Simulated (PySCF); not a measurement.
Gas-phase reaction: GaNH₂ + 4 CH₄ = GaH₃.NH₃ + 4 CH₃

Computed with PySCF (xtb for GFN2) and rigid-rotor harmonic-oscillator thermochemistry at 1 bar. † marks an energy on the PBE0/def2-TZVP geometry and frequencies; other levels use their own. MP2 and CCSD(T) freeze the core. Open shells (unrestricted): CH₃ (multiplicity 2); the rest are closed-shell singlets. GFN2 has no spin-polarisation term. B3LYP is the form with VWN-RPA correlation. Ga: all electrons, no relativistic terms. Adducts (GaH₃.NH₃) have no counterpoise correction, and HF, PBE, BLYP, B3LYP and PBE0 lack dispersion. GaNH₂, GaH₃.NH₃: computed as isolated molecules; such fragments, hydroxides, amides, oligomers or adducts are transient or little studied in the gas. MP2 isn't extrapolated to the basis-set limit. CCSD(T) isn't extrapolated to the basis-set limit.

```
level                ΔH°(298 K), kJ
-------------------  --------------
B3LYP/def2-TZVP†                ___
CCSD(T)/def2-SVP†               754
CCSD(T)/def2-TZVPP†             764
GFN2-xTB                        ___
M06-2X/def2-TZVP†               ___
MP2/def2-TZVPP†                 794
PBE/def2-SVP                    802
PBE/def2-TZVP†                  801
PBE0/def2-QZVP†                 768
LDA/def2-TZVP†                  ___
```

**Question.** What belongs in the gaps?

**Answer.** 
- B3LYP/def2-TZVP†, ΔH°(298 K), kJ: 784
- GFN2-xTB, ΔH°(298 K), kJ: 1087
- M06-2X/def2-TZVP†, ΔH°(298 K), kJ: 805
- LDA/def2-TZVP†, ΔH°(298 K), kJ: 885
